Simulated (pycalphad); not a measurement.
Source of the numbers: pycalphad with the COST 507 light-alloy database (1999); pressure 1 atm. These are 1990s assessments: newer ones move some temperatures and phases. Amounts are mole fractions of atoms. Kinetics are ignored, which matters at the lower temperatures.

### Question
Give the equilibrium state of Mg-24.97Al-0.2805Li (wt.%) at 367 °C.

### Answer
```
T = 640.00 K, P = 101325 Pa, N = 1 mol of atoms
G = -26330 J/mol, H = 9104 J/mol, S = 55.37 J/(mol K)  (SER reference)
chemical potentials (J/mol): Mg -25237, Al -28828, Li -52292
phase             fraction      x(Mg)      x(Al)      x(Li)
HCP_A3              0.5785     0.8841     0.0986     0.0173
ALMG_GAMMA          0.4215     0.5920     0.4080       none
```

### Question
Give the equilibrium state of Mg-24.97Al-0.2805Li (wt.%) at 87 °C.

### Answer
```
T = 360.00 K, P = 101325 Pa, N = 1 mol of atoms
G = -13204 J/mol, H = 266 J/mol, S = 37.42 J/(mol K)  (SER reference)
chemical potentials (J/mol): Mg -11937, Al -16242, Li -40064
phase             fraction      x(Mg)      x(Al)      x(Li)
ALMG_GAMMA          0.5199     0.5860     0.4140       none
HCP_A3              0.4602     0.9916     0.0080   0.000477
ALLI                0.0198   0.000238     0.5070     0.4927
```

Database names, with the compositions (at.%) that they take in these runs: ALMG_GAMMA: Mg 59 Al 41; ALLI: Al 51 Li 49. HCP_A3 is hcp. An entry "none" or "no" means that the model of the phase leaves that element out.
